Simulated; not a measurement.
Diatomic NaMg, multiplicity 2 (lowest of 2S+1 = 2, 4 at CCSD(T)/def2-TZVPP on PBE0 minima; our sources give no spin for the ground state, which may be another).

D_e counts from the fitted minimum to each atom's lowest state at the same level, without counterpoise.

Correlated levels freeze the inner cores; with def2 sets outer-core shells near the valence are correlated too.

Programs: an electronic-structure code (Gaussian basis) for Hartree–Fock, density functionals and correlated methods. Each number belongs to the level named beside it.

```csv
level,bond energy D_e (kcal/mol)
B97M-V/def2-TZVPP,4.07
B3LYP/def2-TZVPP,2.63
PBE0/def2-TZVPP,4.54
CAM-B3LYP/def2-TZVPP,2.00
wB97X-V/def2-TZVPP,2.02
B2PLYP/def2-TZVPP,1.94
CCSD/def2-QZVPP,2.42
CCSD(T)/def2-TZVPP,…
CCSD(T)/def2-QZVPP,…
```

Question: Complete the blanks.

Answer: 
- CCSD(T)/def2-TZVPP, bond energy D_e (kcal/mol): 2.12
- CCSD(T)/def2-QZVPP, bond energy D_e (kcal/mol): 2.96

The program is a quantum-chemistry and plane-wave code.
